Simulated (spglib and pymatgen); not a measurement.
# PmH3: a form to analyse

Space group Fm-3m (No. 225); a = b = c = 5.3600 Å, α = β = γ = 90.00°

| atom | site | symmetry | x | y | z |
|---|---|---|---|---|---|
| Pm | 4a | m-3m | 0.0000 | 0.0000 | 0.0000 |
| H | 8c | -43m | 0.2500 | 0.2500 | 0.2500 |
| H | 4b | m-3m | 0.5000 | 0.5000 | 0.5000 |

### Question
List the spots of the zero-order Laue zone for the beam along [111].

### Answer
one of each Friedel pair, out to 0.91 1/Å (kinematic intensities, thin crystal, no double diffraction; above 0.5 % of the strongest):

```csv
hkl,g (1/Å),d (Å),I (%)
2 0 -2,0.528,1.895,100
2 -2 0,0.528,1.895,100
0 2 -2,0.528,1.895,100
4 -2 -2,0.914,1.094,29
2 2 -4,0.914,1.094,29
2 -4 2,0.914,1.094,29
```

Coordinates from mp-862910 of the Materials Project (computed, not measured). Worked out with spglib and pymatgen to 0.01 Å.
